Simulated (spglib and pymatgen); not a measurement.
Space group P2₁/c (No. 14); a = 4.9134 Å, b = 12.3785 Å, c = 7.5327 Å, α = γ = 90.00°, β = 127.06°

```
atom  site  symmetry       x       y       z
----  ----  --------  ------  ------  ------
Mn      4e         1  0.1736  0.2248  0.3017
H       4e         1  0.1706  0.6043  0.0756
H       4e         1  0.2279  0.5267  0.2613
S       4e         1  0.2646  0.8953  0.2046
O       4e         1  0.0407  0.3235  0.4838
O       4e         1  0.6682  0.3375  0.0853
O       4e         1  0.4330  0.3696  0.2960
O       4e         1  0.1179  0.5941  0.1815
```

List all atoms of the conventional cell.

32 atoms, in fractional coordinates:

```tsv
atom	x	y	z
Mn	0.1736	0.2248	0.3017
Mn	0.1736	0.2752	0.8017
Mn	0.8264	0.7248	0.1983
Mn	0.8264	0.7752	0.6983
H	0.1706	0.6043	0.0756
H	0.1706	0.8957	0.5756
H	0.8294	0.1043	0.4244
H	0.8294	0.3957	0.9244
H	0.2279	0.5267	0.2613
H	0.2279	0.9733	0.7613
H	0.7721	0.0267	0.2387
H	0.7721	0.4733	0.7387
S	0.2646	0.6047	0.7046
S	0.2646	0.8953	0.2046
S	0.7354	0.1047	0.7954
S	0.7354	0.3953	0.2954
O	0.0407	0.1765	0.9838
O	0.0407	0.3235	0.4838
O	0.9593	0.6765	0.5162
O	0.9593	0.8235	0.0162
O	0.3318	0.6625	0.9147
O	0.3318	0.8375	0.4147
O	0.6682	0.1625	0.5853
O	0.6682	0.3375	0.0853
O	0.4330	0.1304	0.7960
O	0.4330	0.3696	0.2960
O	0.5670	0.6304	0.7040
O	0.5670	0.8696	0.2040
O	0.1179	0.5941	0.1815
O	0.1179	0.9059	0.6815
O	0.8821	0.0941	0.3185
O	0.8821	0.4059	0.8185
```

Coordinates from mp-23999 of the Materials Project (computed, not measured). Analysis: spglib and pymatgen, 0.01 Å.
